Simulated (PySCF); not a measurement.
Gas-phase reaction: SnH2F2 + SnCl2 = 2 F + 2 SnHCl

Method: PySCF energies (xtb for GFN2) plus ideal-gas RRHO corrections (1 bar). † marks an energy on the PBE0/def2-TZVP geometry and frequencies; other levels use their own. CCSD(T) freezes the core. Open shells (unrestricted): F (multiplicity 2, electronic degeneracy 6); the rest are closed-shell singlets. GFN2 has no spin-polarisation term. Spin-orbit splitting is ignored; it lowers the true energy and changes the entropy of F. Sn: scalar-relativistic def2 core potential, no spin-orbit coupling. SnH2F2, SnHCl: computed as isolated molecules; such fragments, hydroxides, amides, oligomers or adducts are transient or little studied in the gas. CCSD(T) isn't extrapolated to the basis-set limit; its ΔH°(298 K) is 808.2 kJ in def2-SVP and 862.2 kJ in def2-TZVPP. The harmonic model lacks anharmonicity and excited electronic states, which grow with temperature; levels with a mode under 35 cm⁻¹ are left out. Soft modes under 120 cm⁻¹ make the harmonic entropy rough for SnCl2.

```
level                ΔE electronic, kJ  ΔH°(298 K), kJ  ΔS°(298 K), J/K  ΔG°(1800 K), kJ
-------------------  -----------------  --------------  ---------------  ---------------
BLYP/def2-TZVP†                    883             871              271              384
CCSD(T)/def2-TZVPP†                874             862              271              375
GFN2-xTB                           671             660              260              197
M06-2X/def2-TZVP†                  915             903              271              417
PBE/def2-SVP                       902             891              269              407
PBE/def2-TZVP†                     919             907              271              421
```
ΔH° is lowest at GFN2-xTB and highest at PBE/def2-TZVP†. No reference value is set beside these.
